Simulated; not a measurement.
HAlF, SMILES `[F][AlH-]` (excited triplet) (charge -1, multiplicity 3). This triplet is an excited state, 1.08 eV above the relaxed singlet at the level composite: frozen-core CCSD(T) with HF/aug-cc-pVQZ and the correlation energy extrapolated as X^-3 from aug-cc-pVTZ and aug-cc-pVQZ, plus CCSDT(Q) minus CCSD(T) in aug-cc-pVDZ // PBE0-D3(BJ)/def2-TZVPD.

The numbers are results of HSE06/aug-cc-pVTZ // PBE0-D3(BJ)/def2-TZVPD, not measurements.

Input for the program:
```yaml
crystal:
  periodic: [false, false, false]
  atoms:
    - { symbol: F, position_ang: [1.436046, -0.249701, -0.000005] }
    - { symbol: Al, position_ang: [-0.058831, 0.600841, -0.000001] }
    - { symbol: H, position_ang: [-1.377214, -0.35114, 0.000005] }
basis:
  gaussian: { orbitals: aug-cc-pVTZ }
hamiltonian:
  xc: hse06
total_charge: -1
magnetization:
  spin_polarized: true
  initial_magnetization: 2
```

Output:

```
Functional definition: HSE06
630 factors; their error is unknown
58 factors; integrals over basis functions are off by at most 1.5e-4 eV
mean field evaluation 1: about -9302.5787 eV, gradient 7.3e1 eV
mean field evaluation 2: about -9281.2670 eV, gradient 1.2e2 eV
mean field evaluation 4: about -9326.0259 eV, gradient 4.7e0 eV
mean field evaluation 8: about -9326.2021 eV, gradient 1.6e-1 eV
mean field evaluation 16: about -9326.2214 eV, gradient 5.2e-5 eV
mean field evaluation 32: about -9325.1377 eV, gradient 4.0e0 eV
mean field -9326.22143656 eV, -342.7323162535 hartree, gradient 1.8e-5 eV, S^2 2.001761; 6 other end points of the search recorded, 0 dependent functions left out
reference -9326.22149043 eV, -342.7323182333 hartree; 13, 11 occupied and 106, 108 virtual orbitals, 630 factors
Total energy: -9326.22149043 eV, -342.7323182333 hartree
```
